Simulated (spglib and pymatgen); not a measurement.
Space group P4/mbm (No. 127); a = 7.909 Å, b = 7.909 Å, c = 5.832 Å, α = 90.00°, β = 90.00°, γ = 90.00°

```tsv
atom	site	symmetry	x	y	z
Rb	4h	m.2m	0.3105	0.1895	0.5000
Rb	2a	4/m..	0.0000	0.0000	0.0000
Ni	2d	m.mm	0.0000	0.5000	0.0000
F	8k	..m	0.1117	0.3883	0.2181
F	2b	4/m..	0.5000	0.5000	0.5000
F	4g	m.2m	0.3406	0.1594	0.0000
```

The cell is strained by -3 % along [001]; perpendicular directions and fractional coordinates are kept.

Q: Give the symmetry of the changed crystal and its independent sites.

A: Tetragonal, point group 4/mmm (order 16, from 16), Pearson symbol tP22. Sites in one of the equivalent settings:

Space group P4/mbm (No. 127); a = 7.9093 Å, b = 7.9093 Å, c = 5.6574 Å, α = 90.00°, β = 90.00°, γ = 90.00°

```tsv
atom	site	symmetry	x	y	z
Rb	4h	m.2m	0.3105	0.1895	0.5000
Rb	2a	4/m..	0.0000	0.0000	0.0000
Ni	2d	m.mm	0.0000	0.5000	0.0000
F	8k	..m	0.1117	0.3883	0.2181
F	2b	4/m..	0.5000	0.5000	0.5000
F	4g	m.2m	0.3406	0.1594	0.0000
```

The structure is the DFT-relaxed one (GGA, GGA+U or r2SCAN) of Materials Project entry mp-17362. (spglib and pymatgen; tolerance 0.01 Å.)
